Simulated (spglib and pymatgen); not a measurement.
```yaml
crystal:
  lattice:
    - [1.58336, -11.44549, 0.00000]
    - [1.58336, 11.44549, 0.00000]
    - [0.00000, 0.00000, 3.31689]
  atoms:
    - { symbol: Nb, position: [0.00000, 0.00000, 0.00000] }
    - { symbol: Nb, position: [0.38576, 0.61424, 0.00000] }
    - { symbol: Nb, position: [0.61424, 0.38576, 0.00000] }
    - { symbol: Nb, position: [0.19434, 0.80566, 0.50000] }
    - { symbol: Nb, position: [0.80566, 0.19434, 0.50000] }
    - { symbol: B, position: [0.08165, 0.91835, 0.50000] }
    - { symbol: B, position: [0.91835, 0.08165, 0.50000] }
    - { symbol: B, position: [0.27251, 0.72749, 0.00000] }
    - { symbol: B, position: [0.72749, 0.27251, 0.00000] }
    - { symbol: B, position: [0.46037, 0.53963, 0.50000] }
    - { symbol: B, position: [0.53963, 0.46037, 0.50000] }
```

Compute the reciprocal basis b1, b2, b3 (a_i·b_j = 2π δ_ij).

rows in 1/Å:
```
 1.9841  -0.2745   0.0000
 1.9841   0.2745   0.0000
 0.0000   0.0000   1.8943
```

Zone volume 2.063 Å⁻³.

Reduce the Γ-centred 14×14×14 Monkhorst–Pack mesh by symmetry and time reversal: how many points are left?

456 of 2744.

Structure: Materials Project mp-1102394, relaxed with DFT. By spglib and pymatgen, symprec 0.01 Å.
